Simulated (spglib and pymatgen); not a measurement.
**EuMgSi: a form to analyse**

```cif
data_Eu4Mg4Si4
_chemical_formula_sum 'Eu4 Mg4 Si4'
_space_group_name_H-M_alt 'Pnma'
_space_group_IT_number 62
_space_group_name_Hall '-P 2ac 2n'
_cell_length_a 7.59580
_cell_length_b 4.50479
_cell_length_c 8.37157
_cell_angle_alpha 90.000
_cell_angle_beta 90.000
_cell_angle_gamma 90.000
loop_
_space_group_symop_operation_xyz
  'x, y, z'
  '-x, -y, -z'
  '-x+1/2, -y, z+1/2'
  'x+1/2, y, -z+1/2'
  'x+1/2, -y+1/2, -z+1/2'
  '-x+1/2, y+1/2, z+1/2'
  '-x, y+1/2, -z'
  'x, -y+1/2, z'
loop_
_atom_site_label
_atom_site_type_symbol
_atom_site_symmetry_multiplicity
_atom_site_Wyckoff_symbol
_atom_site_fract_x
_atom_site_fract_y
_atom_site_fract_z
_atom_site_occupancy
Eu1 Eu 4 c 0.01603 0.25000 0.31658 1
Mg1 Mg 4 c 0.14470 0.25000 0.93575 1
Si1 Si 4 c 0.22305 0.75000 0.11059 1
```

Task: Compute the powder pattern for Mo Kα radiation (λ = 0.71073 Å).

Result: Simulated powder pattern, Mo Kα, λ = 0.71073 Å (kinematic, ideal powder, no thermal factors, no anomalous dispersion; the 30 strongest lines at most, above 1 %, up to 2θ = 45°):

```tsv
2θ (°)	d (Å)	I/Imax (%)	hkl
7.24	5.625	19	(101)
9.74	4.186	17	(002)
10.28	3.967	59	(011)
10.74	3.798	29	(200)
14.36	2.843	74	(112)
14.52	2.813	26	(202)
14.89	2.743	100	(211)
15.59	2.619	40	(103)
16.86	2.424	12	(301)
17.23	2.372	13	(013)
18.16	2.252	26	(020)
20.97	1.952	10	(312)
21.14	1.937	11	(220)
21.57	1.899	7.5	(400)
21.85	1.875	14	(303)
22.25	1.841	25	(114)
23.32	1.758	15	(222)
23.95	1.713	17	(411)
24.02	1.708	24	(123)
24.88	1.650	8.4	(321)
25.11	1.635	10	(105)
27.06	1.519	24	(314)
28.55	1.441	13	(323)
29.64	1.390	9.9	(132)
29.90	1.377	14	(231)
30.27	1.361	7.7	(512)
31.16	1.323	10	(125)
34.32	1.205	6.8	(134)
34.87	1.186	7.5	(514)+(026)
37.73	1.099	8.1	(334)
```

Structure: Materials Project mp-1102652, relaxed with DFT. (spglib and pymatgen; tolerance 0.01 Å.)
